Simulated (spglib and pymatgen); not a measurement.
## Er₄Ge₆Ir₇ structure problem

Space group Im-3m (No. 229); a = 8.3124 Å, b = 8.3124 Å, c = 8.3124 Å, α = 90.00°, β = 90.00°, γ = 90.00°

```csv
atom,site,symmetry,x,y,z
Er,8c,.-3m,0.2500,0.2500,0.2500
Ge,12e,4m.m,0.0000,0.0000,0.3179
Ir,12d,-4m.2,0.0000,0.2500,0.5000
Ir,2a,m-3m,0.0000,0.0000,0.0000
```

### Question
Which lines does a powder of this crystal give with neutron radiation (λ = 1.5401 Å)?

### Answer
Simulated powder pattern, neutron, λ = 1.5401 Å (kinematic, ideal powder, no thermal factors, coherent scattering alone; the 30 strongest lines at most, above 1 %, up to 2θ = 90°):

| 2θ (°) | d (Å) | I/Imax (%) | hkl |
|---|---|---|---|
| 15.06 | 5.878 | 3.8 | (110) |
| 21.35 | 4.156 | 8.2 | (200) |
| 26.23 | 3.394 | 2.4 | (211) |
| 30.38 | 2.939 | 3.9 | (220) |
| 34.07 | 2.629 | 5.7 | (310) |
| 37.44 | 2.400 | 100 | (222) |
| 40.56 | 2.222 | 34 | (321) |
| 43.50 | 2.078 | 78 | (400) |
| 46.29 | 1.959 | 21 | (411)+(330) |
| 51.51 | 1.772 | 35 | (332) |
| 56.38 | 1.630 | 2.8 | (510)+(431) |
| 63.21 | 1.469 | 63 | (440) |
| 65.39 | 1.426 | 3.5 | (433)+(530) |
| 67.54 | 1.385 | 6.4 | (600)+(442) |
| 69.65 | 1.348 | 17 | (532)+(611) |
| 71.73 | 1.314 | 12 | (620) |
| 73.79 | 1.283 | 17 | (541) |
| 75.83 | 1.253 | 61 | (622) |
| 77.85 | 1.226 | 42 | (631) |
| 79.86 | 1.200 | 22 | (444) |
| 81.85 | 1.176 | 3.2 | (543)+(550) |
| 83.83 | 1.153 | 5.3 | (640) |
| 85.81 | 1.131 | 41 | (633)+(721) |
| 87.78 | 1.111 | 5.6 | (642) |
| 89.74 | 1.091 | 3.5 | (730) |

The structure is the DFT-relaxed one (GGA, GGA+U or r2SCAN) of Materials Project entry mp-1189162. Analysis: spglib and pymatgen, 0.01 Å.
